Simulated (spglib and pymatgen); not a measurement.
## TeO2 structure problem

A powder of TeO2 is tetragonal.

Simulated powder pattern, Cu Kα1, λ = 1.54056 Å (kinematic, ideal powder, no thermal factors, no anomalous dispersion; the 18 strongest lines at most, above 1 %, up to 2θ = 90°):

```json
[
 {"2θ (°)": "21.75", "I/Imax (%)": "7.6"},
 {"2θ (°)": "26.09", "I/Imax (%)": "75"},
 {"2θ (°)": "28.62", "I/Imax (%)": "11"},
 {"2θ (°)": "29.77", "I/Imax (%)": "100"},
 {"2θ (°)": "37.23", "I/Imax (%)": "19"},
 {"2θ (°)": "47.47", "I/Imax (%)": "7.6"},
 {"2θ (°)": "48.38", "I/Imax (%)": "57"},
 {"2θ (°)": "53.67", "I/Imax (%)": "9.3"},
 {"2θ (°)": "54.97", "I/Imax (%)": "19"},
 {"2θ (°)": "60.63", "I/Imax (%)": "12"},
 {"2θ (°)": "61.83", "I/Imax (%)": "13"},
 {"2θ (°)": "62.59", "I/Imax (%)": "12"},
 {"2θ (°)": "74.44", "I/Imax (%)": "6.4"},
 {"2θ (°)": "75.13", "I/Imax (%)": "9.4"},
 {"2θ (°)": "77.30", "I/Imax (%)": "7.8"},
 {"2θ (°)": "80.42", "I/Imax (%)": "10.0"},
 {"2θ (°)": "86.98", "I/Imax (%)": "5.8"},
 {"2θ (°)": "89.08", "I/Imax (%)": "8.4"}
]
```

Index the lines and give the lattice centring and cell parameters.

Centring P, a = 4.8259 Å, b = 4.8259 Å, c = 7.6541 Å, α = 90.00°, β = 90.00°, γ = 90.00°. Lines: 21.75° (101), 26.09° (110), 28.62° (111), 29.77° (102), 37.23° (200), 47.47° (004), 48.38° (212), 53.67° (220), 54.97° (114), 60.63° (310), 61.83° (204), 62.59° (302), 74.44° (224), 75.13° (322), 77.30° (106), 80.42° (314), 86.98° (412), 89.08° (216). The structure behind the pattern has space group P4₃2₁2 (No. 96); the lines alone need not fix it.

Structure: Materials Project mp-2739, relaxed with DFT. Analysis: spglib and pymatgen, 0.01 Å.
